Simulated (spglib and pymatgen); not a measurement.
Simulated powder pattern, Cu Kα, λ = 1.54184 Å (kinematic, ideal powder, no thermal factors, no anomalous dispersion; the 14 strongest lines at most, above 1 %, up to 2θ = 90°):

| 2θ (°) | I/Imax (%) |
|---|---|
| 12.73 | 11 |
| 27.66 | 17 |
| 28.26 | 47 |
| 32.57 | 100 |
| 46.35 | 34 |
| 47.12 | 33 |
| 54.83 | 8.6 |
| 55.52 | 15 |
| 55.86 | 7.2 |
| 58.46 | 16 |
| 68.24 | 11 |
| 77.10 | 12 |
| 78.25 | 13 |
| 87.06 | 9.3 |

Problem. To which candidate does the pattern belong?
A) Sc2Co3Si5, C2/c (No. 15), a = 10.4740 Å, b = 11.2210 Å, c = 5.3472 Å, α = γ = 90.00°, β = 118.03°
B) Sc7CoBr12, R-3, hexagonal axes (No. 148), a = b = 13.9081 Å, c = 9.6743 Å, α = β = 90.00°, γ = 120.00°
C) Sc7CoCl12, R-3, hexagonal axes (No. 148), a = b = 13.2346 Å, c = 9.2545 Å, α = β = 90.00°, γ = 120.00°
D) Rb3Sc2Br9, P6₃/mmc (No. 194), a = b = 7.5865 Å, c = 19.2879 Å, α = β = 90.00°, γ = 120.00°

Solution. B, Sc7CoBr12, R-3, hexagonal axes (No. 148), a = b = 13.9081 Å, c = 9.6743 Å, α = β = 90.00°, γ = 120.00°

Other candidates: Sc2Co3Si5, DFT-relaxed, Materials Project mp-1189235; Sc7CoCl12, DFT-relaxed, Materials Project mp-1189852; Rb3Sc2Br9, DFT-relaxed, Materials Project mp-1209523.

Structure: Materials Project mp-1189869, relaxed with DFT. (spglib and pymatgen; tolerance 0.01 Å.)
